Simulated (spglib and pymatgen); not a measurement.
```cif
data_Ge24Pd80Sm12
_chemical_formula_sum 'Sm12 Ge24 Pd80'
_space_group_name_H-M_alt 'Fm-3m'
_space_group_IT_number 225
_space_group_name_Hall '-F 4 2 3'
_cell_length_a 12.46181
_cell_length_b 12.46181
_cell_length_c 12.46181
_cell_angle_alpha 90.000
_cell_angle_beta 90.000
_cell_angle_gamma 90.000
loop_
_atom_site_label
_atom_site_type_symbol
_atom_site_symmetry_multiplicity
_atom_site_Wyckoff_symbol
_atom_site_fract_x
_atom_site_fract_y
_atom_site_fract_z
_atom_site_occupancy
Sm1 Sm 8 c 0.25000 0.25000 0.25000 1
Sm2 Sm 4 a 0.00000 0.00000 0.00000 1
Ge1 Ge 24 e 0.00000 0.00000 0.26751 1
Pd1 Pd 32 f 0.38277 0.38277 0.38277 1
Pd2 Pd 48 h 0.00000 0.17411 0.17411 1
```

Q: What layers does a cut along (110) meet, and what is the surface unit cell?

A: Surface mesh 8.812 Å × 12.462 Å, angle 90.0°, area 109.81 Å². The stacking repeats (up to a lateral shift) every 4.406 Å. Layers (atoms within 0.1 Å grouped), per mesh:

```
layer  height (Å)        atoms  gap to next (Å)
-----  ----------  -----------  ---------------
1            0.00  Ge2 Pd6 Sm3             1.34
2            1.34           Pd             0.20
3            1.53          Pd4             0.52
4            2.06      Ge2 Pd2             0.29
5            2.35      Pd2 Ge2             0.52
6            2.87          Pd4             0.20
7            3.07           Pd             1.34
```

The structure is the DFT-relaxed one (GGA, GGA+U or r2SCAN) of Materials Project entry mp-1209001. (spglib and pymatgen; tolerance 0.01 Å.)
